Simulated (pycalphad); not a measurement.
## Phase fractions of Zn-4.955Mg (wt.%)

CALPHAD calculation (pycalphad, COST 507 light-alloy database (1999)), 1 atm. The data set is of 1999 and partly superseded. Amounts are mole fractions of atoms. Kinetics are ignored, which matters at the lower temperatures.

```json
[
 {"T (K)": "730", "liquid": "1.000", "LAVES_C14": "-", "MG2ZN11": "-", "hcp (Zn)": "-"},
 {"T (K)": "710", "liquid": "0.957", "LAVES_C14": "0.043", "MG2ZN11": "-", "hcp (Zn)": "-"},
 {"T (K)": "690", "liquid": "0.912", "LAVES_C14": "0.088", "MG2ZN11": "-", "hcp (Zn)": "-"},
 {"T (K)": "670", "liquid": "0.875", "LAVES_C14": "0.125", "MG2ZN11": "-", "hcp (Zn)": "-"},
 {"T (K)": "650", "liquid": "0.423", "LAVES_C14": "-", "MG2ZN11": "0.577", "hcp (Zn)": "-"},
 {"T (K)": "630", "liquid": "-", "LAVES_C14": "-", "MG2ZN11": "0.796", "hcp (Zn)": "0.204"},
 {"T (K)": "610", "liquid": "-", "LAVES_C14": "-", "MG2ZN11": "0.797", "hcp (Zn)": "0.203"},
 {"T (K)": "590", "liquid": "-", "LAVES_C14": "-", "MG2ZN11": "0.797", "hcp (Zn)": "0.203"},
 {"T (K)": "570", "liquid": "-", "LAVES_C14": "-", "MG2ZN11": "0.798", "hcp (Zn)": "0.202"},
 {"T (K)": "550", "liquid": "-", "LAVES_C14": "-", "MG2ZN11": "0.798", "hcp (Zn)": "0.202"},
 {"T (K)": "530", "liquid": "-", "LAVES_C14": "-", "MG2ZN11": "0.799", "hcp (Zn)": "0.201"},
 {"T (K)": "510", "liquid": "-", "LAVES_C14": "-", "MG2ZN11": "0.799", "hcp (Zn)": "0.201"},
 {"T (K)": "490", "liquid": "-", "LAVES_C14": "-", "MG2ZN11": "0.799", "hcp (Zn)": "0.201"},
 {"T (K)": "470", "liquid": "-", "LAVES_C14": "-", "MG2ZN11": "0.799", "hcp (Zn)": "0.201"},
 {"T (K)": "450", "liquid": "-", "LAVES_C14": "-", "MG2ZN11": "0.799", "hcp (Zn)": "0.201"},
 {"T (K)": "430", "liquid": "-", "LAVES_C14": "-", "MG2ZN11": "0.799", "hcp (Zn)": "0.201"},
 {"T (K)": "410", "liquid": "-", "LAVES_C14": "-", "MG2ZN11": "0.799", "hcp (Zn)": "0.201"},
 {"T (K)": "390", "liquid": "-", "LAVES_C14": "-", "MG2ZN11": "0.799", "hcp (Zn)": "0.201"},
 {"T (K)": "370", "liquid": "-", "LAVES_C14": "-", "MG2ZN11": "0.799", "hcp (Zn)": "0.201"},
 {"T (K)": "350", "liquid": "-", "LAVES_C14": "-", "MG2ZN11": "0.799", "hcp (Zn)": "0.201"},
 {"T (K)": "330", "liquid": "-", "LAVES_C14": "-", "MG2ZN11": "0.799", "hcp (Zn)": "0.201"},
 {"T (K)": "310", "liquid": "-", "LAVES_C14": "-", "MG2ZN11": "0.799", "hcp (Zn)": "0.201"}
]
```

Database names, with the compositions (at.%) that they take in these runs: LAVES_C14: Zn 67 Mg 33; MG2ZN11: Zn 85 Mg 15.
